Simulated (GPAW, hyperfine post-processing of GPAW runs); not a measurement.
# Reading the 7Li spectrum of KLiCoO2

Calculated values: DFT, revPBE+U, plane-wave PAW, GPAW setups, collinear spin, scalar-relativistic (GPAW), contact and point-dipole shifts scaled to 330 K with Θ = 0 K (a pure Curie law); spin-only moments, above the ordering temperature.

```
Co K O Li
1.0
     5.45371   -1.69441    0.00000
     5.45371    1.69441    0.00000
    -4.25694    0.00000    7.20251
Co K O Li
2 2 4 2
Direct
  0.95824 0.95824 0.31782
  0.04176 0.04176 0.68218
  0.83413 0.83413 0.87204
  0.16587 0.16587 0.12796
  0.46008 0.46008 0.19051
  0.16163 0.16163 0.56295
  0.83837 0.83837 0.43705
  0.53992 0.53992 0.80949
  0.65834 0.65834 0.44321
  0.34166 0.34166 0.55679
```

7Li MAS at 9.4 T (155.6 MHz), 30 kHz, 330 K; contact and dipolar shift alone, no orbital or quadrupolar part; lines under 1.5 % of the strongest are left out. NMR lines, with heights relative to the strongest:

```csv
position (ppm),intensity
-1144.9,2.2
-952.0,7.5
-759.2,20
-566.3,42
-373.5,60
-180.6,64
12.3,36
205.1,76
398.0,100
590.8,95
783.7,89
976.6,77
1169.4,63
1362.3,29
1555.1,10
1748.0,2.9
```

Q: Find the isotropic shifts among the lines and assign them to the Li sites.

Sidebands are spaced by 193 ppm (the spinning rate over the resonance of 155.6 MHz). An isotropic line need not be the tallest: it is the area-weighted centre of its own family of sidebands, and the one that stays put when the rate is changed. Isotropic shifts: 398 ppm for atom 9 and the 1 atom equivalent to it (6 Co through links of 76° (4), 114 to 122° (3) and 156° (1)), reduced anisotropy -1242 ppm.

Wall times in the study that this comes from, which may hold more runs than are used here (GPAW, KLiCoO2, 10 atoms), all on 4 MPI ranks of Arm Neoverse V2, shared host:

| run | level | k-mesh | cutoff | runs | wall time |
| --- | --- | --- | --- | --- | --- |
| SCF | revPBE+U, spin-polarised | 6×6×3 | 500 eV | 5 | 2.7 to 8.2 min each |
| relaxation | revPBE+U, spin-polarised | 5×5×3 | 500 eV | 1 | 10 min |
| SCF | LDA+U, spin-polarised | 6×6×3 | 500 eV | 1 | 3.8 min |
| SCF | revPBE+U, spin-polarised | 6×6×3 | 650 eV | 1 | 7.3 min |

[Logs are printed without paths, hosts, clocks, repeated set-up lines and the standing remarks that a program may print on its own settings, such as how far it seeks lower states.]

[Hosts, paths, dates, database ids (printed as entryN), source tags and the programs' standing remarks are cut or masked in the printed files.]
